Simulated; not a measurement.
## NMR shift of metallic TiRe from a Zeeman field

Aim: the contact shift that conduction electrons give to the nuclei of TiRe, and how far it is converged.

Main program and level: unnamed code; DFT, PBE, plane-wave PAW, default files (PAW set soft_2), collinear spin, scalar-relativistic.

## 1. Set-up

It takes space group Pm-3m (No. 221, cubic). The conventional cell has a = 3.118 Å, b = 3.118 Å, c = 3.118 Å, α = 90.00°, β = 90.00°, γ = 90.00°. Nearest to Re lie 8 Ti at 2.70 Å. Nearest to Ti lie 8 Re at 2.70 Å. Farther neighbours are not listed.

The cell is an entry of the Crystallography Open Database; it need not be the form that is stable at ambient conditions.

## 2. Applying a field to the spins

A field acting on the spins alone polarises the electrons at the Fermi level, and through exchange the cores. The spin density that this leaves at a nucleus gives the contact field (2μ₀/3) μB ρ_s, and its ratio to B is the isotropic contact shift K; the spin-dipolar anisotropy is not included. The field, 400 T, is far above laboratory fields so that the moment stands clear of numerical noise; it splits the spins by 46 meV, against a smearing of 100 meV. The net moment comes from states near the Fermi level, so the mesh must be dense.

input.yaml reads:

```yaml
crystal:
  lattice:
    - [3.118, 0.0, 0.0]
    - [0.0, 3.118, 0.0]
    - [0.0, 0.0, 3.118]
  atoms:
    - { symbol: Re, position: [0.0, 0.0, 0.0] }
    - { symbol: Ti, position: [0.5, 0.5, 0.5] }
kpoints:
  mp_grid: { grid: [17, 17, 17] }
scf:
  lower_state_search: "off"
  occupations: { method: fermi_dirac, width: 0.1 }
  convergence: { dr2_threshold: 1.0e-10 }
hamiltonian:
  xc: pbe
output:
  efg:
    contact_densities: true
    quadrupole_moments_barn: { Re: 2.07, Ti: 0.302 }
  forces: false
  dos: { de: 0.02 }
  write_density: true
  write_potential: true
  elf: true
  volumetric_format: npy
magnetization:
  spin_polarized: true
  magnetic_field: 400
```

Launch:

```
$ dft run input.yaml --threads 4 --pin off --max-ram 8192MiB --backend cpu --events-out ev --progress --plain --runs-dir out
```

Numbers of over 12 decimals in the logs are rounded to 6 here.

What it wrote:

```text
[a pick of lines, long numbers rounded; other set-up, energy and force rows are left out]
Functional definition: PBE
Basis set: ecut = 420 eV, 619 PW (Γ)
Symmetry: 48 space group operations
k-points: 165 of 4913
SCF iter   1: F=—  HF=-13369.156624 eV  |F-HF|=—  |Δ(HF+E_count)|=         —  Δρ=4.22e-2 (↑4.19e-2 ↓4.22e-2)  dr2=3.24e0  dr2_m=1.83e-4  M=0.038 μB ∫|m|=0.038 μB  β_m=1.00  ethr=3.10e-3  ⟨swp⟩=4.9  Hψ=26742  notcnv=0
preconditioner: auto → none  [metal: Δε(μ)=0.007 eV  Ē_g=6.931 eV  σ=0.100 eV  W_gap=0.02  n_scr=6 (ndim 8)  ℏωp=22.4 eV  f_vac=0.000  D(μ)=1.65/eV (n_scr^D=18)  sad-step TF]
SCF iter   2: F=—  HF=-13366.749400 eV  |F-HF|=—  |Δ(HF+E_count)|=    2.41e0  Δρ=5.99e-2 (↑5.01e-2 ↓5.99e-2)  dr2=7.69e-1  dr2_m=7.18e-1  M=2.339 μB ∫|m|=2.339 μB  ethr=3.10e-3  ⟨swp⟩=2.0  Hψ=11494  notcnv=0  defer=400
SCF iter   3: F=—  HF=-13368.384764 eV  |F-HF|=—  |Δ(HF+E_count)|=         —  Δρ=5.37e-2 (↑5.37e-2 ↓3.42e-2)  dr2=5.78e-1  dr2_m=4.21e-1  M=0.634 μB ∫|m|=0.635 μB  β_m=0.30  ethr=2.85e-3  ⟨swp⟩=1.1  Hψ=6619  notcnv=0  defer=400
SCF iter   4: F=—  HF=-13368.364870 eV  |F-HF|=—  |Δ(HF+E_count)|=   1.99e-2  Δρ=3.67e-2 (↑3.67e-2 ↓2.73e-2)  dr2=1.64e-1  dr2_m=2.44e-1  M=0.515 μB ∫|m|=0.515 μB  β_m=0.30  ethr=2.14e-3  ⟨swp⟩=2.0  Hψ=10131  notcnv=0  defer=400
SCF iter   5: F=—  HF=-13368.431488 eV  |F-HF|=—  |Δ(HF+E_count)|=   6.66e-2  Δρ=2.60e-2 (↑2.46e-2 ↓2.60e-2)  dr2=1.85e-1  dr2_m=1.45e-1  M=0.403 μB ∫|m|=0.404 μB  β_m=0.30  ethr=6.09e-4  ⟨swp⟩=2.2  Hψ=11188  notcnv=0  defer=392
SCF iter   6: F=—  HF=-13368.458292 eV  |F-HF|=—  |Δ(HF+E_count)|=   2.68e-2  Δρ=1.86e-2 (↑1.74e-2 ↓1.86e-2)  dr2=6.66e-3  dr2_m=8.53e-2  M=0.329 μB ∫|m|=0.330 μB  β_m=0.30  ethr=6.09e-4  ⟨swp⟩=2.0  Hψ=9137  notcnv=0  defer=375
SCF iter   7: F=—  HF=-13368.487336 eV  |F-HF|=—  |Δ(HF+E_count)|=   2.90e-2  Δρ=1.37e-2 (↑1.34e-2 ↓1.37e-2)  dr2=3.09e-4  dr2_m=5.08e-2  M=0.267 μB ∫|m|=0.268 μB  β_m=0.30  ethr=2.47e-5  ⟨swp⟩=1.5  Hψ=8785  notcnv=0  defer=367
SCF iter   8: F=—  HF=-13368.504395 eV  |F-HF|=—  |Δ(HF+E_count)|=   1.71e-2  Δρ=1.04e-2 (↑1.04e-2 ↓1.04e-2)  dr2=1.25e-5  dr2_m=3.02e-2  M=0.220 μB ∫|m|=0.221 μB  β_m=0.30  ethr=1.14e-6  ⟨swp⟩=2.2  Hψ=9928  notcnv=0  defer=367
SCF iter   9: F=—  HF=-13368.514832 eV  |F-HF|=—  |Δ(HF+E_count)|=   1.04e-2  Δρ=8.07e-3 (↑8.07e-3 ↓8.07e-3)  dr2=8.46e-6  dr2_m=1.81e-2  M=0.183 μB ∫|m|=0.184 μB  β_m=0.64  ethr=4.63e-8  ⟨swp⟩=2.0  Hψ=11234  notcnv=0  defer=367
SCF iter  10: F=—  HF=-13368.531701 eV  |F-HF|=—  |Δ(HF+E_count)|=   1.69e-2  Δρ=1.26e-3 (↑1.18e-3 ↓1.26e-3)  dr2=2.93e-3  dr2_m=3.86e-5  M=0.056 μB ∫|m|=0.056 μB  β_m=0.42  ethr=3.13e-8  ⟨swp⟩=3.0  Hψ=15717  notcnv=0  defer=367
[...]
SCF iter  12: F=—  HF=-13368.531436 eV  |F-HF|=—  |Δ(HF+E_count)|=   1.19e-4  Δρ=6.93e-4 (↑6.93e-4 ↓6.38e-4)  dr2=4.24e-4  dr2_m=6.87e-5  M=0.039 μB ∫|m|=0.039 μB  β_m=0.39  ethr=3.13e-8  ⟨swp⟩=2.0  Hψ=13851  notcnv=0  defer=22
SCF iter  13: F=—  HF=-13368.531450 eV  |F-HF|=—  |Δ(HF+E_count)|=   1.45e-5  Δρ=6.11e-4 (↑5.68e-4 ↓6.11e-4)  dr2=3.76e-4  dr2_m=4.91e-5  M=0.041 μB ∫|m|=0.041 μB  β_m=0.11  ethr=3.13e-8  ⟨swp⟩=2.3  Hψ=11465  notcnv=0  defer=22
SCF iter  14: F=—  HF=-13368.531427 eV  |F-HF|=—  |Δ(HF+E_count)|=   2.32e-5  Δρ=3.48e-4 (↑3.39e-4 ↓3.48e-4)  dr2=1.20e-5  dr2_m=3.13e-5  M=0.042 μB ∫|m|=0.042 μB  β_m=0.48  ethr=3.13e-8  ⟨swp⟩=2.0  Hψ=10208  notcnv=0  defer=22
SCF iter  15: F=—  HF=-13368.531460 eV  |F-HF|=—  |Δ(HF+E_count)|=   3.28e-5  Δρ=3.75e-5 (↑3.64e-5 ↓3.75e-5)  dr2=4.73e-8  dr2_m=3.71e-7  M=0.047 μB ∫|m|=0.047 μB  β_m=0.74  ethr=3.13e-8  ⟨swp⟩=2.3  Hψ=9172  notcnv=0  defer=22
SCF iter  16: F=—  HF=-13368.531459 eV  |F-HF|=—  |Δ(HF+E_count)|=   9.12e-7  Δρ=7.70e-6 (↑7.45e-6 ↓7.70e-6)  dr2=7.55e-10  dr2_m=1.57e-8  M=0.048 μB ∫|m|=0.048 μB  β_m=0.87  ethr=1.75e-10  ⟨swp⟩=2.0  Hψ=11171  notcnv=0  defer=22
SCF iter  17: F=—  HF=-13368.531459 eV  |F-HF|=—  |Δ(HF+E_count)|=   3.40e-8  Δρ=1.60e-6 (↑1.60e-6 ↓1.19e-6)  dr2=1.44e-9  dr2_m=2.53e-10  M=0.048 μB ∫|m|=0.048 μB  β_m=0.79  ethr=2.80e-12  ⟨swp⟩=3.0  Hψ=12395  notcnv=0  defer=22
SCF iter  18: F=—  HF=-13368.531459 eV  |F-HF|=—  |Δ(HF+E_count)|=  2.55e-10  Δρ=7.13e-7 (↑7.13e-7 ↓6.51e-7)  dr2=1.19e-10  dr2_m=9.84e-11  M=0.048 μB ∫|m|=0.048 μB  β_m=0.83  ethr=2.80e-12  ⟨swp⟩=2.0  Hψ=11082  notcnv=0  defer=22
SCF iter  19: F=-13368.531459 eV  HF=-13368.531459 eV  |F-HF|=3.64e-12  |Δ(HF+E_count)|=  6.18e-11  Δρ=3.16e-7 (↑2.27e-7 ↓3.16e-7)  dr2=4.92e-12  dr2_m=1.96e-11  M=0.048 μB ∫|m|=0.048 μB  β_m=0.91  ethr=1.00e-12  ⟨swp⟩=4.4  Hψ=16196  notcnv=0
SCF iter  20: F=-13368.531459 eV  HF=-13368.531459 eV  |F-HF|=7.28e-12  |Δ(HF+E_count)|=  2.55e-11  Δρ=5.89e-8 (↑5.89e-8 ↓5.46e-8)  dr2=6.79e-14  dr2_m=8.66e-13  M=0.048 μB ∫|m|=0.048 μB  β_m=0.96  ethr=1.00e-12  ⟨swp⟩=1.0  Hψ=14845  notcnv=0
SCF iter  21: F=-13368.531459 eV  HF=-13368.531459 eV  |F-HF|=1.82e-12  |Δ(HF+E_count)|=    0.00e0  Δρ=3.98e-9 (↑3.97e-9 ↓3.98e-9)  dr2=6.13e-16  dr2_m=4.13e-15  M=0.048 μB ∫|m|=0.048 μB  ethr=1.00e-12  ⟨swp⟩=1.0  Hψ=14807  notcnv=0
SCF converged after 21 iterations
Magnetization: 0.0482 μB (13.5241 up, 13.4759 down)
Absolute magnetization: 0.0482 μB (∫|ρ↑−ρ↓|, with the PAW one-centre terms)
Per-site moments (μB) at R_I (Å): [(0.018132, 1.113860), (0.013975, 1.113860)]
Free energy (F): -13368.531459 eV
Fermi energy:    18.885883 eV
--- PAW observables at the nuclei: V_zz in 10²¹ V/m², potentials from the cell's mean, atoms counted from 1 ---
  atom   1  Re V_zz =    -0.000000   η = 0.0000   by run symmetry: forbidden   C_q = -0.0000 MHz
            electrostatic potential = -15136.180746 V   contact ρ = 9543555.292786 e/Å³   contact ρ_s (e/Å³): all electrons +0.070240, valence +0.104814
  atom   2  Ti V_zz =    +0.000000   η = 0.0000   by run symmetry: forbidden   C_q = +0.0000 MHz
            electrostatic potential = -2540.739432 V   contact ρ = 56790.938014 e/Å³   contact ρ_s (e/Å³): all electrons +0.033323, valence +0.053904
--- Band table (eV; the first three rows and the last of 330) ---
  k-point 0 ↑: bands = ["-60.2758", "-37.1947", "-22.1148", "-22.1148", "-22.1148", "-13.3698", "-13.3698", "-13.3698", "11.2198", "14.7009", "14.7009", "18.8289", "18.8289", "18.8289", "21.7710", "21.7710", "23.6028", "23.6028", "23.6028", "28.2755", "28.2755"]
  k-point 1 ↑: bands = ["-60.2755", "-37.1942", "-22.1205", "-22.1139", "-22.1139", "-13.3778", "-13.3701", "-13.3701", "11.2952", "14.7384", "14.7581", "18.8154", "18.8154", "18.8592", "21.6881", "21.8001", "23.4052", "23.4052", "23.5533", "28.0152", "28.5552"]
  k-point 2 ↑: bands = ["-60.2748", "-37.1928", "-22.1371", "-22.1114", "-22.1114", "-13.4010", "-13.3710", "-13.3710", "11.5169", "14.8498", "14.9236", "18.7782", "18.7782", "18.9491", "21.4486", "21.8842", "22.9243", "22.9243", "23.4087", "27.3356", "29.2804"]
  k-point 164 ↓: bands = ["-60.1995", "-37.0821", "-22.1995", "-22.1990", "-22.1990", "-13.5007", "-13.5007", "-13.4993", "16.3465", "16.3957", "16.3957", "18.2019", "18.2402", "18.2402", "21.9981", "21.9981", "22.6777", "22.6777", "26.7548", "29.0921", "29.2146"]
```

Wall time 6.1 s (4 threads of Arm Neoverse V2, shared host); peak memory 0.51 GiB; 22 s of CPU time.

The moment is 0.0482 μB a cell, a spin susceptibility of 33.7 × 10⁻⁶ emu per mole of atoms. With 7.769 T for 1 e/Å³:

```csv
site,nucleus,contact shift (ppm),from valence states,rest (mostly cores)
Re,187Re,1360,2040,-672
Ti,47Ti,647,1050,-400
```

The split depends on the files: semicore shells that they treat as valence count in the first part.

Spin density in the ac plane at fractional y = 0.000, with atoms of Re within 0.2 Å of it.

Values in units of 1e-3 e/Å³, 16 rows by 16 columns:
```
3.2 4.0 4.1 2.5 1.1 0.8 0.8 0.9 0.9 0.9 0.8 0.8 1.1 2.5 4.1 4.0
3.1 4.1 4.9 3.6 2.0 1.2 1.0 1.0 1.0 1.0 1.0 1.2 2.0 3.6 4.9 4.1
1.5 2.5 3.6 3.2 2.1 1.4 1.1 1.0 1.0 1.0 1.1 1.4 2.1 3.2 3.6 2.5
0.5 1.1 2.0 2.1 1.7 1.3 1.1 1.0 1.0 1.0 1.1 1.3 1.7 2.1 2.0 1.1
0.5 0.8 1.2 1.4 1.3 1.2 1.0 0.9 0.9 0.9 1.0 1.2 1.3 1.4 1.2 0.8
0.7 0.8 1.0 1.1 1.1 1.0 0.9 0.8 0.8 0.8 0.9 1.0 1.1 1.1 1.0 0.8
0.9 0.9 1.0 1.0 1.0 0.9 0.8 0.7 0.7 0.7 0.8 0.9 1.0 1.0 1.0 0.9
0.9 0.9 1.0 1.0 1.0 0.9 0.8 0.7 0.6 0.7 0.8 0.9 1.0 1.0 1.0 0.9
0.9 0.9 1.0 1.0 1.0 0.9 0.8 0.7 0.7 0.7 0.8 0.9 1.0 1.0 1.0 0.9
0.7 0.8 1.0 1.1 1.1 1.0 0.9 0.8 0.8 0.8 0.9 1.0 1.1 1.1 1.0 0.8
0.5 0.8 1.2 1.4 1.3 1.2 1.0 0.9 0.9 0.9 1.0 1.2 1.3 1.4 1.2 0.8
0.5 1.1 2.0 2.1 1.7 1.3 1.1 1.0 1.0 1.0 1.1 1.3 1.7 2.1 2.0 1.1
1.5 2.5 3.6 3.2 2.1 1.4 1.1 1.0 1.0 1.0 1.1 1.4 2.1 3.2 3.6 2.5
3.1 4.1 4.9 3.6 2.0 1.2 1.0 1.0 1.0 1.0 1.0 1.2 2.0 3.6 4.9 4.1
3.2 4.0 4.1 2.5 1.1 0.8 0.8 0.9 0.9 0.9 0.8 0.8 1.1 2.5 4.1 4.0
2.6 3.2 3.1 1.5 0.5 0.5 0.7 0.9 0.9 0.9 0.7 0.5 0.5 1.5 3.1 3.2
```
Columns run along a (3.1 Å), rows up along c (3.1 Å). Atoms in or near the plane, at fractional coordinates: Re at (0.00, 0.00).

## 3. Is the response linear?

The shift is a ratio that holds only while the moment grows in step with the field, so the field is doubled.

Changes to input.yaml since step 2:

```diff
@@ -21,9 +21,4 @@
   forces: false
-  dos: { de: 0.02 }
-  write_density: true
-  write_potential: true
-  elf: true
-  volumetric_format: npy
 magnetization:
   spin_polarized: true
-  magnetic_field: 400
+  magnetic_field: 800
```

What it wrote:

```text
[a pick of lines, long numbers rounded; other set-up, energy and force rows are left out]
[...]
Basis set: ecut = 420 eV, 619 PW (Γ)
[... 1 set-up line left out ...]
k-points: 165 of 4913
[...]
SCF converged after 17 iterations
Magnetization: 0.0965 μB (13.5482 up, 13.4518 down)
Absolute magnetization: 0.0965 μB (∫|ρ↑−ρ↓|, with the PAW one-centre terms)
Per-site moments (μB) at R_I (Å): [(0.036340, 1.113860), (0.027902, 1.113860)]
Free energy (F): -13368.533133 eV
Fermi energy:    18.888737 eV
[...]
atom   1  Re V_zz =    -0.000000   η = 0.0000   by run symmetry: forbidden   C_q = -0.0000 MHz
[...]
atom   2  Ti V_zz =    +0.000000   η = 0.0000   by run symmetry: forbidden   C_q = +0.0000 MHz
[...]
```

Wall time 4.7 s (4 threads); peak memory 0.49 GiB; 16 s of CPU time.

The moment goes from 0.0482 to 0.0965 μB, a factor of 2.00, and the shift of Re from 1360 to 1360 ppm. The response is linear on all sites, to 3 % of the larger of shift and valence part or 3 ppm; the largest move is -2 ppm, on Ti.

## 4. How settled the numbers are

Each row names what differs in the settings from the first run, the PAW files staying the same unless named (PBE, default files (PAW set soft_2), mesh 17×17×17, fermi dirac smearing of 0.1 eV, cutoff 420 eV, 400 T). Shifts in ppm; times on 4 threads of Arm Neoverse V2, shared host.

```csv
run,time,χ_s (10⁻⁶ emu/mol),Re,Ti
first run,6.1 s,33.7,1360,647
mesh 6×6×6,2 s,29.7,-584,610
"r2SCAN, cutoff 500 eV",11 s,37.7,2690,898
50 T,5.6 s,33.6,1360,648
fermi dirac 0.15 eV,5.5 s,36.0,1420,594
fermi dirac 0.2 eV,6.1 s,36.8,1410,521
```

## 5. Summary of results

```yaml
187re_contact_shift: 1360 ppm
47ti_contact_shift: 647 ppm
spin_susceptibility: 33.7 × 10⁻⁶ emu per mole of atoms
```

**Reading.** The spin part of the Knight shift is 1360 ppm on Re and 647 ppm on Ti in the first run. For its size, with shifts under 60 ppm counted as 60, Re moves most with the settings. Widening the smearing to 0.2 eV changes the shift of Re by +47 ppm. No row of the table has a finer mesh on this cell, so the value may still hold a sampling error; the coarser mesh 6×6×6 differs by -1949 ppm on Re. Another functional changes the shift of Re by +1324 ppm (r2SCAN, with its higher cutoff). Over the rows of this table on the first cell the shift spans -584 to 2690 ppm on Re and 521 to 898 ppm on Ti. On Re the runs differ even in sign. On Re the cores give a negative part that offsets part of the valence part, as is usual where d states carry the induced moment. On Ti the cores give a negative part that offsets part of the valence part, as is usual where d states carry the induced moment. 1 further run of this session (failed, refused or on trial settings) is not shown. The orbital shift is left out; on d- and f-block metals such as Re and Ti it can be large. Spin-orbit coupling is missing.

[Logs are printed without paths, hosts, clocks, repeated set-up lines and the standing remarks that a program may print on its own settings, such as how far it seeks lower states.]

[Hosts, paths, dates, database ids (printed as entryN), source tags and the programs' standing remarks are cut or masked in the printed files.]
